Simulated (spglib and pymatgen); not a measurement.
## Dy₂ZrS₅: one structure

Space group Pnma (No. 62); a = 11.5638 Å, b = 7.7410 Å, c = 7.2520 Å, α = 90.00°, β = 90.00°, γ = 90.00°

| atom | site | symmetry | x | y | z |
|---|---|---|---|---|---|
| Dy | 8d | 1 | 0.1791 | 0.0026 | 0.9789 |
| Zr | 4c | .m. | 0.0063 | 0.7500 | 0.4221 |
| S | 8d | 1 | 0.0947 | 0.0370 | 0.3393 |
| S | 4c | .m. | 0.3179 | 0.2500 | 0.1685 |
| S | 4c | .m. | 0.0028 | 0.7500 | 0.0503 |
| S | 4c | .m. | 0.2084 | 0.2500 | 0.6910 |

Primitive lattice vectors (Å):
```
11.5638   0.0000   0.0000
 0.0000   7.7410   0.0000
 0.0000   0.0000   7.2520
```

### Question
Compute the reciprocal basis b1, b2, b3 (a_i·b_j = 2π δ_ij).

### Answer
rows in 1/Å:
```
0.5433  0.0000  0.0000
0.0000  0.8117  0.0000
0.0000  0.0000  0.8664
```

Zone volume 0.3821 Å⁻³.

### Question
How many irreducible k-points remain of a Γ-centred 2×3×3 mesh, with time reversal?

### Answer
8 of 18.

Coordinates from mp-1199023 of the Materials Project (computed, not measured). Analysis: spglib and pymatgen, 0.01 Å.
